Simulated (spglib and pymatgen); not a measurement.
This cell was written in a non-standard basis with a shifted origin.

```cif
data_Al2B28Yb2
_chemical_formula_sum 'Al2 B28 Yb2'
_space_group_name_H-M_alt 'P 1'
_space_group_IT_number 1
_cell_length_a 8.25499
_cell_length_b 7.27998
_cell_length_c 10.14429
_cell_angle_alpha 103.063
_cell_angle_beta 144.465
_cell_angle_gamma 55.461
loop_
_space_group_symop_operation_xyz
  'x, y, z'
loop_
_atom_site_label
_atom_site_type_symbol
_atom_site_fract_x
_atom_site_fract_y
_atom_site_fract_z
_atom_site_occupancy
Al1 Al 0.35289 0.51659 0.68124 1
Al2 Al 0.85289 0.51659 0.18124 1
B1 B 0.23176 0.13677 0.95831 1
B2 B 0.69803 0.83873 0.27017 1
B3 B 0.71284 0.85751 0.00889 1
B4 B 0.00775 0.19445 0.09231 1
B5 B 0.99294 0.17567 0.35359 1
B6 B 0.72164 0.68323 0.84792 1
B7 B 0.90798 0.13677 0.45831 1
B8 B 0.98414 0.34995 0.51456 1
B9 B 0.01876 0.72553 0.32677 1
B10 B 0.47212 0.89641 0.57849 1
B11 B 0.31110 0.85751 0.01267 1
B12 B 0.34231 0.19445 0.59231 1
B13 B 0.79780 0.89641 0.90417 1
B14 B 0.68702 0.30765 0.03571 1
B15 B 0.89846 0.17567 0.85359 1
B16 B 0.26914 0.72553 0.82677 1
B17 B 0.39468 0.17567 0.34981 1
B18 B 0.14834 0.89641 0.07849 1
B19 B 0.65086 0.68323 0.34792 1
B20 B 0.05492 0.34995 0.01456 1
B21 B 0.21662 0.85751 0.51267 1
B22 B 0.55744 0.13677 0.28399 1
B23 B 0.47402 0.89641 0.40417 1
B24 B 0.80732 0.85751 0.50889 1
B25 B 0.48916 0.17567 0.84981 1
B26 B 0.23366 0.13677 0.78399 1
B27 B 0.43664 0.30765 0.53571 1
B28 B 0.36347 0.83873 0.77017 1
Yb1 Yb 0.50151 0.51659 0.43124 1
Yb2 Yb 0.20427 0.51659 0.93124 1
```

Problem. Find the space group, the conventional cell and the occupied Wyckoff positions.

Solution. Orthorhombic, point group mmm, Pearson symbol oI64; the primitive cell holds 32 atoms. Sites, in one of the equivalent choices of origin:

Space group Imma (No. 74); a = 5.8959 Å, b = 10.4444 Å, c = 8.2550 Å, α = β = γ = 90.00°

| atom | site | symmetry | x | y | z |
|---|---|---|---|---|---|
| Yb | 4e | mm2 | 0.0000 | 0.2500 | 0.3514 |
| Al | 4d | .2/m. | 0.2500 | 0.2500 | 0.7500 |
| B | 8h | m.. | 0.0000 | 0.1667 | 0.0354 |
| B | 8h | m.. | 0.0000 | 0.1455 | 0.6252 |
| B | 8h | m.. | 0.0000 | 0.5889 | 0.1673 |
| B | 16j | 1 | 0.1628 | 0.0601 | 0.1619 |
| B | 16j | 1 | 0.2481 | 0.5795 | 0.0472 |

Coordinates from mp-1198572 of the Materials Project (computed, not measured). Analysis: spglib and pymatgen, 0.01 Å.
